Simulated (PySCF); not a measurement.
Gas-phase reaction: CuI + Br2 ⇌ CuBr + IBr

Computed with PySCF and rigid-rotor harmonic-oscillator thermochemistry at 1 bar. † marks an energy on the PBE0/def2-TZVP geometry and frequencies; other levels use their own. CCSD(T) freezes the core. All species are closed-shell singlets. B3LYP is the form with VWN-RPA correlation. I: scalar-relativistic def2 core potential, no spin-orbit coupling. Br, Cu: all electrons, no relativistic terms. CCSD(T) isn't extrapolated to the basis-set limit; its ΔH°(298 K) is -25.1 kJ in def2-SVP and -30.1 kJ in def2-TZVPP. The harmonic model lacks anharmonicity and excited electronic states, which grow with temperature; levels with a mode under 35 cm⁻¹ are left out. Warning, large T1 diagnostic: CuBr, CuI (CCSD(T)/def2-SVP†).

ΔH° and ΔS° at 298 K: B3LYP/def2-TZVP† -29 kJ, 6 J/K; CCSD(T)/def2-SVP† -25 kJ, 6 J/K; PBE/def2-SVP -26 kJ, 6 J/K; PBE/def2-TZVP† -26 kJ, 6 J/K; PBE0/def2-QZVP† -31 kJ, 6 J/K; PBE0/def2-SVP† -26 kJ, 6 J/K.

Question: With the heat capacities included, give log10 K (1 bar) at 500, 1000, 1400, 1600, 1800 K from B3LYP/def2-TZVP†, CCSD(T)/def2-SVP†, PBE/def2-SVP, PBE/def2-TZVP†, PBE0/def2-QZVP†, PBE0/def2-SVP†.

Answer: 
| T (K) | B3LYP/def2-TZVP† | CCSD(T)/def2-SVP† | PBE/def2-SVP | PBE/def2-TZVP† | PBE0/def2-QZVP† | PBE0/def2-SVP† |
|---|---|---|---|---|---|---|
| 500 | 3.3 | 2.9 | 3.0 | 3.0 | 3.5 | 3.0 |
| 1000 | 1.8 | 1.6 | 1.6 | 1.6 | 1.9 | 1.6 |
| 1400 | 1.4 | 1.2 | 1.3 | 1.3 | 1.4 | 1.3 |
| 1600 | 1.2 | 1.1 | 1.1 | 1.1 | 1.3 | 1.1 |
| 1800 | 1.1 | 1.0 | 1.0 | 1.1 | 1.2 | 1.1 |
